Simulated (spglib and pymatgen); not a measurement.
This cell was written in a non-standard basis with a shifted origin.

```
Ba2EuNbO6
1.0
   -3.09307     3.30844    -4.04550
   -2.16119    -0.64410     5.68365
    5.33042     2.06465     2.17102
Ba Eu Nb O
2 1 1 6
Cartesian
 -0.19489   1.58424  -0.21802
  1.38973   2.29451   3.70931
  1.71609   4.62592   0.80840
 -2.02971   3.27154   2.56472
 -1.61661   3.28358  -2.29929
 -2.89256   3.27568   0.72765
  2.65466   2.53609   1.19858
  0.99433   3.91151  -1.28186
 -1.45982   1.34266   2.29271
 -0.28162   3.90360   1.74508
```

Reduce this cell to its standard setting and name the space group.

Tetragonal, point group 4/m, Pearson symbol tI20; the primitive cell holds 10 atoms. Sites, in one of the equivalent choices of origin:

Space group I4/m (No. 87); a = 6.0728 Å, b = 6.0728 Å, c = 8.7063 Å, α = 90.00°, β = 90.00°, γ = 90.00°

| atom | site | symmetry | x | y | z |
|---|---|---|---|---|---|
| Ba | 4d | -4.. | 0.0000 | 0.5000 | 0.2500 |
| Eu | 2a | 4/m.. | 0.0000 | 0.0000 | 0.0000 |
| Nb | 2b | 4/m.. | 0.0000 | 0.0000 | 0.5000 |
| O | 8h | m.. | 0.3090 | 0.2257 | 0.0000 |
| O | 4e | 4.. | 0.0000 | 0.0000 | 0.2667 |

The structure is the DFT-relaxed one (GGA, GGA+U or r2SCAN) of Materials Project entry mp-13323. (spglib and pymatgen; tolerance 0.01 Å.)
